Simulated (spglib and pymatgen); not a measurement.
**NdSb₂Pd: a form to analyse**

NdSb2Pd: tetragonal, a = 4.4957 Å, b = 4.4957 Å, c = 9.8834 Å, α = 90.00°, β = 90.00°, γ = 90.00°.

Problem. Give the spacings of the planes (-1 2 -1) and (011) and the angle between them.

Solution. d(-1 2 -1) = 1.970 Å, d(011) = 4.092 Å, angle between normals 44.3°; both lie in the zone [3 1 -1].

Problem. Compute d for (1 -2 1) and (1 -2 2) and their interplanar angle.

Solution. d(1 -2 1) = 1.970 Å, d(1 -2 2) = 1.862 Å, angle between normals 10.6°; both lie in the zone [-2 -1 0].

Problem. Compute d for (3 2 -2) and (2 -1 1) and their interplanar angle.

Solution. d(3 2 -2) = 1.209 Å, d(2 -1 1) = 1.970 Å, angle between normals 65.0°; both lie in the zone [0 -1 -1].

Coordinates from mp-21122 of the Materials Project (computed, not measured). Analysis: spglib and pymatgen, 0.01 Å.
